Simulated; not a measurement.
# Stack of 1T-CrSSe under Nb2NCl2 MXene, shifted by a third of the diagonal in a perpendicular field

Aim: how the stack of 1T-CrSSe under Nb2NCl2 MXene, shifted by a third of the diagonal screens a field along its normal, and what the field does to its bands. A positive field points along +c.

Main program and level: unnamed code; plane-wave DFT, PBE-D3(BJ), built-in PAW, in the first sound run; inputs show where later runs differ.

This is a report of a sequence of runs, with most program output left out.

**1. Set-up**

The cell holds 8 atoms: 1 Se, 1 Cr, 1 S, 2 Cl, 2 Nb and 1 N. Cell: a = 3.102 Å, b = 3.102 Å, c = 55.232 Å, α = 90.0°, β = 90.0°, γ = 120.0°. Regions: layer 1: 1T-CrSSe, 3 atoms (1 Se, 1 Cr and 1 S); layer 2: Nb2NCl2 MXene, 5 atoms (2 Cl, 2 Nb and 1 N). Vacuum lies along c.

**2. Relaxation**

The starting cell is a guess, so the in-plane lattice and the atoms are relaxed first, with the slab cut off from its images along the normal.

Contents of input.yaml:

```yaml
crystal:
  lattice:
    - [3.102038, 0.0, 0.0]
    - [-1.551019, 2.6864437115, 0.0]
    - [0.0, 0.0, 55.2324613976]
  atoms:
    - { symbol: Se, position: [0.6666666667, 0.3333333333, 0.3901691044] }
    - { symbol: Cr, position: [0.0, 0.0, 0.4207377524], spin: 3.0 }
    - { symbol: S, position: [0.3333333333, 0.6666666667, 0.4471729255] }
    - { symbol: Cl, position: [0.6666666667, 0.3333333333, 0.5023940749] }
    - { symbol: Nb, position: [0.0, 0.0, 0.5341159759], spin: 1.0 }
    - { symbol: "N", position: [0.3333333333, 0.6666666667, 0.5561124852] }
    - { symbol: Nb, position: [0.6666666667, 0.3333333333, 0.5781089946], spin: 1.0 }
    - { symbol: Cl, position: [0.0, 0.0, 0.6098308956] }
  periodic: [true, true, false]
magnetization:
  spin_polarized: true
kpoints:
  mp_grid: { grid: [12, 12, 1] }
hamiltonian:
  xc: pbe
  dispersion: d3bj
scf:
  occupations: { method: fermi_dirac, width: 0.05 }
  convergence: { dr2_threshold: 1.0e-09 }
relax:
  f_tol: 0.004
  max_steps: 90
  cell: {}
output:
  write_potential: true
  write_density: true
  volumetric_format: npy
```

Started as:

```
$ dft run input.yaml --threads 4 --pin off --max-ram 12288MiB --backend cpu --events-out ev --progress --plain --runs-dir out
```

Elapsed: 13 min, on 4 threads of Arm Neoverse V1, shared host; peak memory 1.6 GiB; 49 min of CPU time.

The steps of the relaxation:

| step | energy less that of the first step (eV) | largest force component (eV/Å) | volume (Å³) |
| --- | --- | --- | --- |
| 1 | 0.0000 | 0.9024 | 460.28 |
| 2 | -0.2980 | 1.0447 | 491.38 |
| 3 | -0.8293 | 1.8973 | 529.37 |
| 4 | -0.8944 | 0.4034 | 556.55 |
| 5 | -0.9489 | 0.3414 | 536.91 |
| 6 | -0.9591 | 0.1200 | 535.79 |
| 7 | -0.9614 | 0.0894 | 536.14 |
| 8 | -0.9624 | 0.0706 | 534.99 |
| 9 | -0.9630 | 0.0629 | 533.88 |
| 10 | -0.9638 | 0.0500 | 533.32 |
| 11 | -0.9636 | 0.1180 | 532.20 |
| 12 | -0.9643 | 0.0385 | 533.95 |
| 13 | -0.9645 | 0.0254 | 532.81 |
| 14 | -0.9647 | 0.0070 | 532.84 |
| 15 | -0.9647 | 0.0065 | 533.00 |
| 16 | -0.9647 | 0.0015 | 532.99 |
| 17* | -0.9918 | 0.0022 | 532.99 |
| 18 | -0.9922 | 0.0304 | 535.45 |
| 19 | -0.9922 | 0.0101 | 535.80 |
| 20 | -0.9922 | 0.0020 | 535.94 |
| 21* | -0.9926 | 0.0021 | 535.94 |

Relaxation steps marked * repeat the geometry before them on a plane-wave basis chosen anew for their cell, so energy and pressure can jump there. Relaxation step 11 was tried and not accepted.

The run keeps the 6 symmetry operations that it works with, so distortions that break them were not tested.

```
cell as run  before  after  change
      a (Å)   3.102  3.347  +7.9 %
      b (Å)   3.102  3.347  +7.9 %
```

The atoms that moved most (Å, along periodic axes as changes of fractional coordinates times the final cell, across vacuum about the mean position):

```csv
atom,dx,dy,dz,length
Se1,0.000,0.000,0.459,0.459
Nb7,0.000,0.000,-0.443,0.443
Cl8,0.000,0.000,-0.399,0.399
Cr2,0.000,0.000,0.375,0.375
N6,0.000,0.000,-0.175,0.175
S3,0.000,0.000,0.174,0.174
Cl4,0.000,0.000,0.016,0.016
Nb5,0.000,0.000,-0.006,0.006
```

This step gave:

```
energy at zero smearing : -21406.0180 eV
total moment            : 2.192 μB
site moments            : -0.1646, 2.216, -0.09241, -0.001208, 0.003722, 1.79e-5, -0.004605, -6.39e-4 μB
```

Site moment by atom:

```csv
atom,site moment (μB)
Se1,-0.16
Cr2,2.22
S3,-0.09
Cl4,0.00
Nb5,0.00
N6,0.00
Nb7,0.00
Cl8,0.00
```

The lattice constant a goes from 3.102 to 3.347 Å.

**3. Atoms held, field 0**

A sawtooth potential applies the field, turning back in the middle of the vacuum. With the dipole correction the typed value is the field outside the slab. The induced dipole is small, so the SCF threshold is tight.

The cell differs from the one that the last finished run ended in (c 55.232 → 29.274 Å).

Contents of input.yaml:

```yaml
crystal:
  lattice:
    - [3.3473145927, 0.0, 0.0]
    - [-1.6736572963, 2.8988594717, 0.0]
    - [0.0, 0.0, 29.2743644773]
  atoms:
    - { symbol: Se, position: [0.6666666667, 0.3333333333, 0.3074362214], spin: -0.16 }
    - { symbol: Cr, position: [0.0, 0.0, 0.3622309287], spin: 2.22 }
    - { symbol: S, position: [0.3333333333, 0.6666666667, 0.4052391546], spin: -0.09 }
    - { symbol: Cl, position: [0.6666666667, 0.3333333333, 0.5040224522] }
    - { symbol: Nb, position: [0.0, 0.0, 0.5631286001] }
    - { symbol: "N", position: [0.3333333333, 0.6666666667, 0.5988733338] }
    - { symbol: Nb, position: [0.6666666667, 0.3333333333, 0.6312078367] }
    - { symbol: Cl, position: [0.0, 0.0, 0.6925637786] }
magnetization:
  spin_polarized: true
kpoints:
  mp_grid: { grid: [18, 18, 1] }
  band_path:
    path: [[0, 0, 0], [0.5, 0, 0], [0.33333333, 0.33333333, 0], [0, 0, 0]]
    npoints: 16
hamiltonian:
  xc: pbe
  dispersion: d3bj
scf:
  occupations: { method: fermi_dirac, width: 0.02585 }
  convergence: { dr2_threshold: 1.0e-10 }
efield:
  axis: 3
  dipole_correction: true
  ramp_position: 0.97
  ramp_width: 0.06
  amplitude: 0
output:
  dos: { projected: true, e_range: [-6, 5] }
  bader: true
  write_potential: true
  write_density: true
  volumetric_format: npy
  elf: true
```

The job ended after 96 s (4 threads; peak memory 1.5 GiB).

Numbers from this step:

| Property | Result |
| --- | --- |
| energy at zero smearing | -21406.0149 eV |
| total moment | 2.221 μB |
| site moments | -0.1564, 2.235, -0.08954, -0.001579, -0.001151, -5.86e-4, -0.005196, -7.05e-4 μB |
| work function, upper face | 4.053 eV |
| work function, lower face | 5.483 eV |
| dipole along the normal | 0.07667 e·Å |
| step between the vacuum levels | -1.430 eV |

Running mean over a fixed 2.8 Å (it still follows the layers) of the planar mean; the ramp of the sawtooth is left out. Table of electron's electrostatic potential energy less the Fermi level by z:

z (Å), electron's electrostatic potential energy less the Fermi level (eV) and a bar from the least value:
```
      3.5        5.5 ##############################
      4.0        5.5 ##############################
      4.5        5.5 ##############################
      5.0        5.5 ##############################
      5.5        5.5 ##############################
      6.0        5.4 ##############################
      6.5        5.2 ##############################
      7.0        4.4 #############################
      7.5        2.8 ##########################
      8.0        1.1 ########################
      8.5       -0.7 #####################
      9.0       -2.8 ##################
      9.5       -5.1 ###############
     10.0       -6.3 #############
     10.5       -7.0 ############
     11.0       -7.1 ############
     11.5       -6.0 ##############
     12.0       -3.9 #################
     12.5       -1.7 ####################
     13.0       -0.6 #####################
     13.5       -0.8 #####################
     14.0       -1.6 ####################
     14.5       -3.3 ##################
     15.0       -6.6 #############
     15.5      -10.1 ########
     16.0      -11.5 ######
     16.5      -12.3 #####
     17.0      -14.3 ##
     17.5      -15.6 
     18.0      -14.1 ##
     18.5      -12.2 #####
     19.0      -11.5 ######
     19.5       -9.9 ########
     20.0       -6.5 #############
     20.5       -3.3 ##################
     21.0       -1.6 ####################
     21.5        0.4 #######################
     22.0        2.6 ##########################
     22.5        3.8 ############################
     23.0        4.0 ############################
     23.5        4.0 ############################
     24.0        4.1 ############################
     24.5        4.1 ############################
     25.0        4.1 ############################
     25.5        4.1 ############################
     26.0        4.1 ############################
```

The density of states has structure finer than the step of the table below, so its rows give means over 0.2 eV, whole bins alone (the curve runs from -6 to 1.99 eV). Peaks (eV: height): total -5.89: 11.6, -5.56: 11.5, -5.31: 12.2, -4.51: 14.5, -3.13: 11.9, 1.09: 15.4, 1.50: 12.1; up -5.56: 6.56, -5.31: 7.16, -4.51: 10.2, -3.13: 8.63, -0.13: 7.17, 1.09: 7.99, 1.50: 5.76; down -5.89: 5.96, -5.45: 6.38, -4.35: 7.08, -2.47: 5.72, 1.09: 7.44, 1.50: 6.32, 1.88: 6.10.

The density of states by energy, zero at the Fermi level; means over each step; values in states/eV a cell:

```
energy (eV)  total     up   down
       -5.8   5.20   2.49   2.71
       -5.6   7.28   3.94   3.33
       -5.4   8.80   4.45   4.35
       -5.2   7.58   3.68   3.90
       -5.0   7.24   3.84   3.40
       -4.8   6.09   3.07   3.02
       -4.6   6.48   3.67   2.81
       -4.4   7.66   3.87   3.79
       -4.2   3.78   1.74   2.04
       -4.0   2.95   1.36   1.59
       -3.8   1.89  0.684   1.20
       -3.6   2.39   1.75  0.637
       -3.4   3.21   2.05   1.16
       -3.2   6.82   4.68   2.14
       -3.0   4.24   2.29   1.94
       -2.8   5.14   1.93   3.21
       -2.6   4.96   1.15   3.81
       -2.4   4.08   2.03   2.04
       -2.2   3.49   1.89   1.60
       -2.0   4.03   2.03   2.00
       -1.8   3.25   1.74   1.51
       -1.6   4.30   2.50   1.80
       -1.4   4.58   2.36   2.22
       -1.2   3.94   1.83   2.10
       -1.0   3.39   1.71   1.67
       -0.8   4.09   3.10  0.996
       -0.6   2.32   1.50  0.823
       -0.4   2.83   2.03  0.798
       -0.2   5.71   4.16   1.56
        0.0   4.97   3.39   1.58
        0.2   4.57   2.82   1.74
        0.4   3.64   2.11   1.53
        0.6   1.65   1.10  0.549
        0.8   2.19   1.02   1.17
        1.0   4.29   1.61   2.68
        1.2   5.92   2.45   3.47
        1.4   7.73   3.24   4.49
        1.6   7.71   3.83   3.88
        1.8   7.27   3.64   3.63
```

Projected DOS per atom over height of the atomic layer and energy from the Fermi level. Layers: Se Cr S Cl Nb N Nb Cl from below.

Values in states/eV, 22 rows by 8 columns, each cell a mean:
```
0.52 2.10 0.45 0.11 1.68 0.28 1.67 0.09
0.16 1.12 0.13 0.24 2.71 0.24 2.50 0.24
0.09 0.99 0.10 0.26 1.62 0.09 1.36 0.22
0.32 0.52 0.27 0.08 0.37 0.06 0.29 0.06
0.35 0.35 0.22 0.12 0.93 0.31 1.30 0.13
0.59 1.35 0.35 0.11 1.17 0.17 1.13 0.12
0.34 1.55 0.21 0.07 0.59 0.07 0.63 0.08
0.43 1.33 0.47 0.07 0.43 0.04 0.46 0.07
0.95 0.84 0.54 0.09 0.50 0.03 0.51 0.09
1.30 0.99 0.60 0.12 0.69 0.02 0.67 0.11
1.24 0.86 0.58 0.04 0.40 0.02 0.38 0.05
1.29 0.66 0.55 0.06 0.39 0.03 0.38 0.05
0.76 1.09 1.34 0.14 0.68 0.07 0.64 0.14
0.80 1.01 1.31 0.15 0.65 0.05 0.58 0.12
0.81 1.50 1.50 0.10 0.49 0.03 0.41 0.07
0.40 0.59 0.78 0.08 0.20 0.02 0.16 0.08
0.76 0.51 0.89 0.23 0.05 0.06 0.06 0.41
1.64 0.71 1.51 1.03 0.17 0.14 0.18 1.13
0.47 0.41 0.82 1.74 0.33 0.23 0.31 1.69
0.33 0.31 0.52 2.00 0.42 0.79 0.39 2.24
0.19 0.20 0.37 1.96 0.66 2.08 0.65 2.35
0.06 0.09 0.22 1.67 0.45 1.01 0.56 1.53
```
Columns: height of the atomic layer (Å) from 9 to 20.3 (not evenly spaced); rows upwards: energy from the Fermi level (eV) from -5.96 to 1.96.

Projected DOS per atom, spin up over height of the atomic layer and energy from the Fermi level. Layers: Se Cr S Cl Nb N Nb Cl from below.

Ten even steps from '0' (0.01 states/eV) to '9' (1.47 states/eV), each cell a mean:
```
14205050
00009080
00005040
10101000
12103140
38203030
19101020
18201010
14101010
45102020
34101010
43101010
22102020
13202020
38601010
13300000
12200001
53430003
11251005
01261217
00162728
00051315
```
Columns: height of the atomic layer (Å) from 9 to 20.3 (not evenly spaced); rows upwards: energy from the Fermi level (eV) from -5.96 to 1.96.

Projected DOS per atom, spin down over height of the atomic layer and energy from the Fermi level. Layers: Se Cr S Cl Nb N Nb Cl from below.

Ten even steps from '0' (0.01 states/eV) to '9' (1.46 states/eV), each cell a mean:
```
19005050
06009080
06005040
02001000
00003140
00003030
00002020
10001010
51201010
41202020
41201010
41101010
25702020
33601010
21301010
00200000
31300001
51530003
10251005
10171217
00062727
00051315
```
Columns: height of the atomic layer (Å) from 9 to 20.3 (not evenly spaced); rows upwards: energy from the Fermi level (eV) from -5.96 to 1.96.

Deep bands are left out, so band numbers here count from the lowest band kept and differ from the log's. Electronic bands along the path, in eV, zero at the Fermi level; # counts the bands kept:

```
  point  up #18  up #19  up #20  up #21  down #16  down #17  down #18  down #19
      Γ   -0.36   -0.01    0.28    0.79     -0.04      0.27      0.65      0.65
halfway   -0.87   -0.36    0.08    0.46     -1.17     -0.66     -0.35      0.63
      M   -0.55   -0.25    0.09    0.43     -1.10      0.09      0.41      0.65
halfway   -0.54   -0.41   -0.30   -0.13     -2.09     -0.54     -0.29      1.27
      K   -1.18   -0.77   -0.28   -0.14     -1.42     -1.39     -1.16      1.70
halfway   -0.86   -0.11    0.22    0.35     -1.53     -1.13      0.22      0.78
      Γ   -0.36   -0.01    0.28    0.79     -0.04      0.27      0.65      0.65
```

Site moment by atom:

```
atom  site moment (μB)
 Se1             -0.16
 Cr2              2.24
  S3             -0.09
 Cl4              0.00
 Nb5              0.00
  N6              0.00
 Nb7             -0.01
 Cl8              0.00
```

Spin density in the ca plane at fractional y = 0.333, with atoms of Se and Cl and Nb within 0.2 Å of it.

Ten even steps from '0' (-0.04 e/Å³) to '9' (0.15 e/Å³), each cell a mean:
```
22222222222222222210001344321222222222222222
22222222222222222211001222222222222222222222
22222222222222222213410122222222222222222222
22222222222222222212200122222222222222222222
22222222222222222210001233222222222222222222
22222222222222222211012454321122222222222222
22222222222222222221124785321122222222222222
22222222222222222222224895321122222222222222
22222222222222222211123575321122222222222222
```
Columns run along c (16.0 Å, from fractional 0.06 to 0.61 of the cell), rows up along a (3.3 Å). Atoms in or near the plane, at fractional coordinates: Se at (0.31, 0.67), Cl at (0.50, 0.67).

Valence density in the ca plane at fractional y = 0.333, with atoms of Se and Cl and Nb within 0.2 Å of it. It is the smooth field of the valence electrons, not physical close to the nuclei.

Ten steps, logarithmic in the rise over the least value, from '0' (0 e/Å³) to '9' (29 e/Å³), each cell a mean:
```
00000000000000000122321111111000012332111111
00000000000000000246752100000000023443211112
00000000000000001259973100000000024324211112
00000000000000000248862100000000023334211112
00000000000000000124532110000000012333211111
00000000000000000012221111111100001221111111
00000000000000000000111112222100000000112222
00000000000000000000011122222110000000122222
00000000000000000001111111121100000111112222
```
Columns run along c (16.0 Å, from fractional 0.06 to 0.61 of the cell), rows up along a (3.3 Å). Atoms in or near the plane, at fractional coordinates: Se at (0.31, 0.67), Cl at (0.50, 0.67).

Electrostatic potential energy in the ca plane at fractional y = 0.333, with atoms of Se and Cl and Nb within 0.2 Å of it. With pseudopotentials it is smooth inside the atoms' cores, unlike the true potential.

Ten even steps from '0' (-50 eV) to '9' (8 eV), each cell a mean:
```
99999999999999866688999999999986678888887534
99999999999998666668999999999852137888874000
99999999999997678668999999999830016899872000
99999999999998677668999999999840026899873000
99999999999999766678999999999974358888885212
99999999999999887888888899999998888877888767
99999999999999999998778888999999998766788888
99999999999999999988778888999999998766788888
99999999999999998888888889999999988777788888
```
Columns run along c (16.0 Å, from fractional 0.11 to 0.66 of the cell; values clipped at the 3rd and 97th percentile), rows up along a (3.3 Å). Atoms in or near the plane, at fractional coordinates: Se at (0.31, 0.67), Cl at (0.50, 0.67), Nb at (0.63, 0.67).

The work function of the upper face is 4.05 eV.

**4. Single point, field 0.1 V/Å**

input.yaml: that of step 3 with these lines changed.

```diff
@@ -30,8 +30,6 @@
   dipole_correction: true
-  ramp_position: 0.97
-  ramp_width: 0.06
-  amplitude: 0
+  ramp_position: 0.9563
+  ramp_width: 0.0813
+  amplitude: 0.1
 output:
-  dos: { projected: true, e_range: [-6, 5] }
-  bader: true
   write_potential: true
@@ -39,2 +37 @@
   volumetric_format: npy
-  elf: true
```

Run time: 77 s. Hardware: 4 threads; peak memory 1.5 GiB; 5.1 min of CPU time.

The dipole is 0.147 e·Å, 0.0705 e·Å from its value without field.

**5. Atoms held, field -0.1 V/Å**

input.yaml: that of step 4 with these lines changed.

```diff
@@ -32,3 +32,3 @@
   ramp_width: 0.0813
-  amplitude: 0.1
+  amplitude: -0.1
 output:
```

Elapsed: 77 s, on 4 threads; peak memory 1.5 GiB; 5 min of CPU time.

The dipole is 0.00621 e·Å, -0.0705 e·Å from its value without field.

**6. Atoms held, field 0.2 V/Å**

input.yaml: that of step 5 with these lines changed.

```diff
@@ -32,3 +32,3 @@
   ramp_width: 0.0813
-  amplitude: -0.1
+  amplitude: 0.2
 output:
```

The job ended after 82 s (4 threads; peak memory 1.5 GiB).

The dipole is 0.218 e·Å, 0.141 e·Å from its value without field.

**7. Atoms held, field -0.2 V/Å**

input.yaml: that of step 6 with these lines changed.

```diff
@@ -32,3 +32,3 @@
   ramp_width: 0.0813
-  amplitude: 0.2
+  amplitude: -0.2
 output:
```

The job ended after 78 s (4 threads; peak memory 1.5 GiB; 5.1 min of CPU time).

The dipole is -0.0642 e·Å, -0.141 e·Å from its value without field.

**8. Atoms held, field 0.35 V/Å**

input.yaml: that of step 7 with these lines changed.

```diff
@@ -30,6 +30,8 @@
   dipole_correction: true
-  ramp_position: 0.9563
-  ramp_width: 0.0813
-  amplitude: -0.2
+  ramp_position: 0.9363
+  ramp_width: 0.1213
+  amplitude: 0.35
 output:
+  dos: { projected: true, e_range: [-6, 5] }
+  bader: true
   write_potential: true
@@ -37 +39,2 @@
   volumetric_format: npy
+  elf: true
```

Wall time 95 s (4 threads); peak memory 1.5 GiB; 6.2 min of CPU time.

The dipole is 0.323 e·Å, 0.247 e·Å from its value without field.

(Continued in part 2 of 2.)

[Logs are printed without paths, hosts, clocks, repeated set-up lines and the standing remarks that a program may print on its own settings, such as how far it seeks lower states.]

[Hosts, paths, dates, database ids (printed as entryN), source tags and the programs' standing remarks are cut or masked in the printed files.]

[Maps of the electrostatic potential energy from the program leave out the sawtooth potential of an applied field or a dipole correction, so their vacuum need not be flat; planar profiles and work functions include it.]
